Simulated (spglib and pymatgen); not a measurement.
KGd2CuS4: a form to analyse

This cell was written in a non-standard basis with a shifted origin.

```
KGd2CuS4
1.0
    5.44748   -12.32339    -3.03875
    0.59817    -1.44842     6.94628
   -3.00854    -2.76763     5.83056
Cu Gd K S
2 4 2 8
Direct
  0.17906   0.02813   0.03575
  0.67906   0.35403   0.36165
  0.49126   0.82521   0.83283
  0.36686   0.55695   0.56457
  0.86686   0.82521   0.83283
  0.99126   0.55695   0.56457
  0.17906   0.29951   0.30713
  0.67906   0.08265   0.09027
  0.54107   0.45320   0.46082
  0.81705   0.45320   0.46082
  0.17906   0.62053   0.62815
  0.67906   0.76163   0.76925
  0.92906   0.19108   0.19870
  0.31705   0.92896   0.93658
  0.04107   0.92896   0.93658
  0.42906   0.19108   0.19870
```

### Question
What is the symmetry of this crystal? Give space group, standard cell and sites.

### Answer
Orthorhombic, point group mmm, Pearson symbol oS32; the primitive cell holds 16 atoms. Sites, in one of the equivalent choices of origin:

Space group Cmcm (No. 63); a = 3.999 Å, b = 13.669 Å, c = 13.812 Å, α = 90.00°, β = 90.00°, γ = 90.00°

| atom | site | symmetry | x | y | z |
|---|---|---|---|---|---|
| K | 4c | m2m | 0.0000 | 0.3916 | 0.2500 |
| Gd | 8f | m.. | 0.0000 | 0.1341 | 0.0622 |
| Cu | 4c | m2m | 0.0000 | 0.6630 | 0.2500 |
| S | 8f | m.. | 0.0000 | 0.2379 | 0.6120 |
| S | 4b | 2/m.. | 0.0000 | 0.5000 | 0.0000 |
| S | 4c | m2m | 0.0000 | 0.0705 | 0.2500 |

The structure is the DFT-relaxed one (GGA, GGA+U or r2SCAN) of Materials Project entry mp-15553. (spglib and pymatgen; tolerance 0.01 Å.)
